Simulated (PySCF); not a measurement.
C₄H₉O, SMILES C(CC[CH2])O, multiplicity 2. Geometry: PBE-D3(BJ)/def2-SVP. The isomer is the one that the SMILES or the coordinates give; other isomers of the formula were not compared. One conformer was computed; it need not be the lowest.

Computed equilibrium geometry at PBE-D3(BJ)/def2-SVP (PySCF confirms it by a frequency run) as Cartesian coordinates in Å (one conformer of several):
```xyz
14

C     -1.9820     0.2914     0.9230
C     -1.4641    -0.3245    -0.3300
C      0.0304    -0.6844    -0.2896
C      0.9425     0.5388    -0.1734
O      2.3200     0.2136    -0.1863
H     -1.6284    -0.0661     1.9042
H     -2.8376     0.9831     0.9108
H     -1.6660     0.3433    -1.1979
H     -2.0372    -1.2601    -0.5603
H      0.2189    -1.3592     0.5782
H      0.3178    -1.2562    -1.1971
H      0.6522     1.1294     0.7325
H      0.7753     1.2084    -1.0450
H      2.4840    -0.3593     0.5852
```
Charge 0, spin multiplicity 2.
